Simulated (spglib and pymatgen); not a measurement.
Simulated powder pattern, Fe Kα, λ = 1.93735 Å (kinematic, ideal powder, no thermal factors, no anomalous dispersion; the 14 strongest lines at most, above 1 %, up to 2θ = 90°):

```csv
2θ (°),I/Imax (%)
33.75,23
35.37,27
38.25,100
49.70,17
60.38,19
65.41,23
70.99,3.1
71.96,24
73.76,17
74.83,3.6
81.88,4.3
84.66,4.1
```

Task: To which candidate does the pattern belong?
(A) Yb, P6₃/mmc (No. 194), a = b = 3.8529 Å, c = 6.3770 Å, α = β = 90.00°, γ = 120.00°
(B) Yb, Im-3m (No. 229), a = b = c = 4.3030 Å, α = β = γ = 90.00°
(C) Yb, Fm-3m (No. 225), a = b = c = 5.4493 Å, α = β = γ = 90.00°

Result: A, Yb, P6₃/mmc (No. 194), a = b = 3.8529 Å, c = 6.3770 Å, α = β = 90.00°, γ = 120.00°

Other candidates: Yb, DFT-relaxed, Materials Project mp-71; Yb, DFT-relaxed, Materials Project mp-162.

The structure is the DFT-relaxed one (GGA, GGA+U or r2SCAN) of Materials Project entry mp-141. Worked out with spglib and pymatgen to 0.01 Å.
